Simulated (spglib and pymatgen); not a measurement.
Simulated powder pattern, Cu Kα1, λ = 1.54056 Å (kinematic, ideal powder, no thermal factors, no anomalous dispersion; the 14 strongest lines at most, above 1 %, up to 2θ = 90°):

```tsv
2θ (°)	I/Imax (%)
14.75	35
14.82	33
16.70	25
17.28	45
29.76	75
29.90	76
33.77	56
34.97	100
49.41	70
50.47	17
59.46	17
59.70	19
61.80	16
62.11	18
```

Q: Pick the candidate that matches the pattern.
A) K3BrCl2, P-3m1 (No. 164), a = b = 4.5216 Å, c = 11.0913 Å, α = β = 90.00°, γ = 120.00°
B) K2RuBr6, Pnma (No. 62), a = 14.4534 Å, b = 10.6082 Å, c = 7.2747 Å, α = β = γ = 90.00°
C) KSr2Br5, P2₁/c (No. 14), a = 9.3196 Å, b = 8.3515 Å, c = 13.4212 Å, α = γ = 90.00°, β = 90.08°
D) K5BrCl4, R-3m, hexagonal axes (No. 166), a = b = 4.5661 Å, c = 56.0014 Å, α = β = 90.00°, γ = 120.00°

A: B, K2RuBr6, Pnma (No. 62), a = 14.4534 Å, b = 10.6082 Å, c = 7.2747 Å, α = β = γ = 90.00°

Other candidates: K3BrCl2, DFT-relaxed, Materials Project mp-1223790; KSr2Br5, DFT-relaxed, Materials Project mp-1211375; K5BrCl4, DFT-relaxed, Materials Project mp-1223752.

Structure: Materials Project mp-1097045, relaxed with DFT. By spglib and pymatgen, symprec 0.01 Å.
